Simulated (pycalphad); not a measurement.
An equivalent pycalphad script:

```python
from pycalphad import Database, equilibrium, calculate, variables as v
import numpy as np
db = Database('COST507.tdb')
comps = ['AL', 'SN', 'VA']
phases = ['BCT_A5', 'FCC_A1', 'LIQUID']
eq = equilibrium(db, comps, phases, {v.X('SN'): 0.432, v.T: np.arange(1600, 349, -25), v.P: 101325, v.N: 1}, output=['HM', 'SM'])
```

Source of the numbers: pycalphad with the COST 507 light-alloy database (1999); pressure 1 atm. These are 1990s assessments: newer ones move some temperatures and phases. Phase fractions are per mole of atoms.

Results at three of the temperatures:

```
T = 1525.00 K, P = 101325 Pa, N = 1 mol of atoms
G = -110250 J/mol, H = 49389 J/mol, S = 104.68 J/(mol K)  (SER reference)
chemical potentials (J/mol): Al -90021, Sn -136847
phase             fraction      x(Al)      x(Sn)
LIQUID              1.0000     0.5680     0.4320
```

```
T = 1175.00 K, P = 101325 Pa, N = 1 mol of atoms
G = -74935 J/mol, H = 38775 J/mol, S = 96.77 J/(mol K)  (SER reference)
chemical potentials (J/mol): Al -58869, Sn -96059
phase             fraction      x(Al)      x(Sn)
LIQUID              1.0000     0.5680     0.4320
```

```
T = 550.00 K, P = 101325 Pa, N = 1 mol of atoms
G = -23599 J/mol, H = 10295 J/mol, S = 61.63 J/(mol K)  (SER reference)
chemical potentials (J/mol): Al -17722, Sn -31327
phase             fraction      x(Al)      x(Sn)
FCC_A1              0.5525     0.9999   9.61e-05
LIQUID              0.4475     0.0348     0.9652
```

Changes of the phase set, refined by bisection:

| T (K) | phases above | phases below |
|---|---|---|
| 853.5 | liquid | fcc + liquid |
| 502 ± 1 | fcc + liquid | bct (Sn) + fcc |

FCC_A1 is fcc.
